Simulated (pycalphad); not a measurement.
Source of the numbers: pycalphad with the COST 507 light-alloy database (1999); pressure 1 atm. The data set is of 1999 and partly superseded. Phase fractions are per mole of atoms.

Problem. Give the equilibrium state of Cu-4.194Mg (wt.%) at 600 K.

Solution. 
```
T = 600.00 K, P = 101325 Pa, N = 1 mol of atoms
G = -26490 J/mol, H = 4635 J/mol, S = 51.87 J/(mol K)  (SER reference)
chemical potentials (J/mol): Cu -23000, Mg -56979
phase             fraction      x(Cu)      x(Mg)
FCC_A1              0.7423     0.9759     0.0241
LAVES_C15           0.2577     0.6709     0.3291
```

Problem. Give the equilibrium state of Cu-4.194Mg (wt.%) at 1100 K.

Solution. 
```
T = 1100.00 K, P = 101325 Pa, N = 1 mol of atoms
G = -57764 J/mol, H = 25179 J/mol, S = 75.40 J/(mol K)  (SER reference)
chemical potentials (J/mol): Cu -53352, Mg -96317
phase             fraction      x(Cu)      x(Mg)
LIQUID              0.5382     0.8415     0.1585
FCC_A1              0.4618     0.9624     0.0376
```

Database names, with the compositions (at.%) that they take in these runs: LAVES_C15: Cu 67-69 Mg 31-33. FCC_A1 is fcc.
